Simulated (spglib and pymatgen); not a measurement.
Given:

```yaml
crystal:
  lattice:
    - [2.62613, -4.37380, 0.00000]
    - [2.62613, 4.37380, 0.00000]
    - [-1.96701, 0.00000, 4.85599]
  atoms:
    - { symbol: Li, position: [0.50010, 0.49990, 0.00000] }
    - { symbol: Li, position: [0.83300, 0.16700, 0.00000] }
    - { symbol: Li, position: [0.16940, 0.83060, 0.00000] }
    - { symbol: Mn, position: [0.33030, 0.66970, 0.50000] }
    - { symbol: Mn, position: [0.66380, 0.33620, 0.50000] }
    - { symbol: Co, position: [0.00260, 0.99740, 0.50000] }
    - { symbol: O, position: [0.27280, 0.27960, 0.27160] }
    - { symbol: O, position: [0.72040, 0.72720, 0.72840] }
    - { symbol: O, position: [0.56600, 0.91520, 0.28730] }
    - { symbol: O, position: [0.08480, 0.43400, 0.71270] }
    - { symbol: O, position: [0.94520, 0.58800, 0.25960] }
    - { symbol: O, position: [0.41200, 0.05480, 0.74040] }
```

Q: Find the space group, the conventional cell and the occupied Wyckoff positions.

A: Monoclinic, point group 2, Pearson symbol mS24; the primitive cell holds 12 atoms. Sites, in one of the equivalent choices of origin:

Space group C2 (No. 5); a = 5.2523 Å, b = 8.7476 Å, c = 5.2393 Å, α = γ = 90.00°, β = 112.05°

```tsv
atom	site	symmetry	x	y	z
Li	2a	2	0.0000	0.4999	0.0000
Li	2a	2	0.0000	0.1670	0.0000
Li	2a	2	0.0000	0.8306	0.0000
Mn	2b	2	0.5000	0.1697	0.5000
Mn	2b	2	0.5000	0.8362	0.5000
Co	2b	2	0.5000	0.4974	0.5000
O	4c	1	0.2762	0.0034	0.2716
O	4c	1	0.2594	0.1746	0.7127
O	4c	1	0.2666	0.3214	0.2596
```

The structure is the DFT-relaxed one (GGA, GGA+U or r2SCAN) of Materials Project entry mp-1304294. Analysis: spglib and pymatgen, 0.01 Å.
